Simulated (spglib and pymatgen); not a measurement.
```cif
data_Rh2Zn6
_chemical_formula_sum 'Zn6 Rh2'
_space_group_name_H-M_alt 'P63/mmc'
_space_group_IT_number 194
_space_group_name_Hall '-P 6c 2c'
_cell_length_a 5.35521
_cell_length_b 5.35521
_cell_length_c 4.34495
_cell_angle_alpha 90.000
_cell_angle_beta 90.000
_cell_angle_gamma 120.000
loop_
_atom_site_label
_atom_site_type_symbol
_atom_site_symmetry_multiplicity
_atom_site_Wyckoff_symbol
_atom_site_fract_x
_atom_site_fract_y
_atom_site_fract_z
_atom_site_occupancy
Zn1 Zn 6 h 0.16860 0.33720 0.25000 1
Rh1 Rh 2 d 0.66667 0.33333 0.25000 1
```

Question: Compute the powder pattern for neutron radiation (λ = 1.5401 Å).

Answer: Simulated powder pattern, neutron, λ = 1.5401 Å (kinematic, ideal powder, no thermal factors, coherent scattering alone; the 30 strongest lines at most, above 1 %, up to 2θ = 90°):

```json
[
 {"2θ (°)": "38.79", "d (Å)": "2.319", "I/Imax (%)": "21", "hkl": "(2 0 -2 0)"},
 {"2θ (°)": "41.52", "d (Å)": "2.172", "I/Imax (%)": "25", "hkl": "(0002)"},
 {"2θ (°)": "44.22", "d (Å)": "2.046", "I/Imax (%)": "100", "hkl": "(2 0 -2 1)"},
 {"2θ (°)": "58.12", "d (Å)": "1.585", "I/Imax (%)": "21", "hkl": "(2 0 -2 2)"},
 {"2θ (°)": "70.22", "d (Å)": "1.339", "I/Imax (%)": "32", "hkl": "(2 2 -4 0)"},
 {"2θ (°)": "77.64", "d (Å)": "1.228", "I/Imax (%)": "43", "hkl": "(2 0 -2 3)"},
 {"2θ (°)": "83.24", "d (Å)": "1.159", "I/Imax (%)": "6.6", "hkl": "(4 0 -4 0)"},
 {"2θ (°)": "85.01", "d (Å)": "1.140", "I/Imax (%)": "52", "hkl": "(2 2 -4 2)"},
 {"2θ (°)": "86.85", "d (Å)": "1.120", "I/Imax (%)": "38", "hkl": "(4 0 -4 1)"}
]
```

Structure: Materials Project mp-980200, relaxed with DFT. (spglib and pymatgen; tolerance 0.01 Å.)
